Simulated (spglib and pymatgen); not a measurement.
Space group P-62m (No. 189); a = b = 7.769 Å, c = 3.661 Å, α = β = 90.00°, γ = 120.00°

```tsv
atom	site	symmetry	x	y	z
Hf	3g	m2m	0.7658	0.7658	0.5000
Hf	3f	m2m	0.0000	0.6108	0.0000
Ni	1a	-62m	0.0000	0.0000	0.0000
Bi	2d	-6..	0.3333	0.6667	0.5000
```

### Question
Compute the powder pattern for Cu Kα radiation (λ = 1.54184 Å).

### Answer
Simulated powder pattern, Cu Kα, λ = 1.54184 Å (kinematic, ideal powder, no thermal factors, no anomalous dispersion; the 30 strongest lines at most, above 1 %, up to 2θ = 90°):

```csv
2θ (°),d (Å),I/Imax (%),hkl
22.89,3.884,3.0,(1 1 -2 0)
24.31,3.661,6.1,(0001)
33.64,2.664,100,(1 1 -2 1)
35.29,2.543,60,(2 1 -3 0)
36.26,2.477,53,(2 0 -2 1)
40.21,2.243,35,(3 0 -3 0)
43.32,2.089,34,(2 1 -3 1)
46.77,1.942,6.2,(2 2 -4 0)
48.80,1.866,5.9,(3 1 -4 0)
49.81,1.831,19,(0002)
53.40,1.716,3.6,(2 2 -4 1)
55.25,1.663,12,(3 1 -4 1)
59.93,1.544,3.0,(3 2 -5 0)
60.58,1.528,4.2,(4 0 -4 1)
62.52,1.486,24,(2 1 -3 2)
63.35,1.468,9.1,(4 1 -5 0)
65.64,1.422,23,(3 2 -5 1)
65.86,1.418,17,(3 0 -3 2)
68.91,1.363,21,(4 1 -5 1)
69.91,1.346,4.5,(5 0 -5 0)
70.72,1.332,3.7,(2 2 -4 2)
72.31,1.307,3.8,(3 1 -4 2)
73.08,1.295,3.5,(3 3 -6 0)
74.65,1.271,5.1,(4 2 -6 0)
75.23,1.263,2.7,(5 0 -5 1)
79.86,1.201,7.7,(4 2 -6 1)
82.93,1.164,8.3,(1 1 -2 3)
84.44,1.147,5.0,(2 0 -2 3)
84.61,1.145,8.4,(4 1 -5 2)
88.96,1.100,4.6,(2 1 -3 3)
```

The structure is the DFT-relaxed one (GGA, GGA+U or r2SCAN) of Materials Project entry mp-1205957. Analysis: spglib and pymatgen, 0.01 Å.
